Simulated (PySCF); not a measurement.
Gas-phase reaction: B(OH)3 + 3 O + B3O3F3 → 2 B2O3 + 3 HOF

Method: PySCF energies (xtb for GFN2) plus ideal-gas RRHO corrections (1 bar). † marks an energy on the PBE0/def2-TZVP geometry and frequencies; other levels use their own. 6-31G* has spherical d functions here. Open shells (unrestricted): O (multiplicity 3); the rest are closed-shell singlets. GFN2 has no spin-polarisation term. Spin-orbit splitting is ignored; it lowers the true energy and changes the entropy of O. B3LYP is the form with VWN-RPA correlation. Warning, point group unlike the PBE0 one: B2O3 (GFN2-xTB).

PBE0/def2-QZVP† gives ΔH°(298 K) = 727 kJ.

Q: What do PBE/def2-TZVP†, B3LYP/6-31G*, GFN2-xTB give?

A: PBE/def2-TZVP†: 495 kJ; B3LYP/6-31G*: 686 kJ; GFN2-xTB: -1002 kJ. For scale, ΔH°(298 K) is 727 kJ at this level, 707 kJ at ωB97M-V/def2-TZVP†, and runs from -1002 to 1511 kJ over the 19 levels computed.
